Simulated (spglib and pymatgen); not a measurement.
Space group P-1 (No. 2); a = 4.9909 Å, b = 5.0220 Å, c = 10.1999 Å, α = 76.89°, β = 77.26°, γ = 60.85°

```json
[
 {"atom": "Ag", "site": "1h", "symmetry": "-1", "x": "0.5000", "y": "0.5000", "z": "0.5000"},
 {"atom": "Ag", "site": "1a", "symmetry": "-1", "x": "0.0000", "y": "0.0000", "z": "0.0000"},
 {"atom": "Pt", "site": "2i", "symmetry": "1", "x": "0.2962", "y": "0.2161", "z": "0.2501"},
 {"atom": "F", "site": "2i", "symmetry": "1", "x": "0.5796", "y": "0.1656", "z": "0.3680"},
 {"atom": "F", "site": "2i", "symmetry": "1", "x": "0.2279", "y": "0.8777", "z": "0.3649"},
 {"atom": "F", "site": "2i", "symmetry": "1", "x": "0.3498", "y": "0.5531", "z": "0.1362"},
 {"atom": "F", "site": "2i", "symmetry": "1", "x": "0.0054", "y": "0.2776", "z": "0.1328"},
 {"atom": "F", "site": "2i", "symmetry": "1", "x": "0.3651", "y": "0.0684", "z": "0.8666"},
 {"atom": "F", "site": "2i", "symmetry": "1", "x": "0.0376", "y": "0.5090", "z": "0.6341"}
]
```

### Question
Which reflections appear in the electron diffraction pattern down [100]?

### Answer
one of each Friedel pair, out to 0.57 1/Å (kinematic intensities, thin crystal, no double diffraction; above 0.5 % of the strongest):

| hkl | g (1/Å) | d (Å) | I (%) |
|---|---|---|---|
| 002 | 0.203 | 4.925 | 4.6 |
| 010 | 0.230 | 4.343 | 1.6 |
| 011 | 0.238 | 4.197 | 3.6 |
| 0 1 -1 | 0.264 | 3.783 | 100 |
| 012 | 0.285 | 3.511 | 1.3 |
| 0 1 -2 | 0.328 | 3.052 | 1.1 |
| 013 | 0.355 | 2.816 | 76 |
| 004 | 0.406 | 2.463 | 7.8 |
| 014 | 0.438 | 2.284 | 0.8 |
| 021 | 0.457 | 2.186 | 1.8 |
| 022 | 0.477 | 2.098 | 48 |
| 0 2 -1 | 0.485 | 2.061 | 1.5 |
| 0 1 -4 | 0.494 | 2.024 | 0.7 |
| 023 | 0.515 | 1.941 | 3.7 |
| 0 2 -2 | 0.529 | 1.891 | 36 |
| 024 | 0.570 | 1.755 | 1.5 |

The structure is the DFT-relaxed one (GGA, GGA+U or r2SCAN) of Materials Project entry mp-1214922. (spglib and pymatgen; tolerance 0.01 Å.)
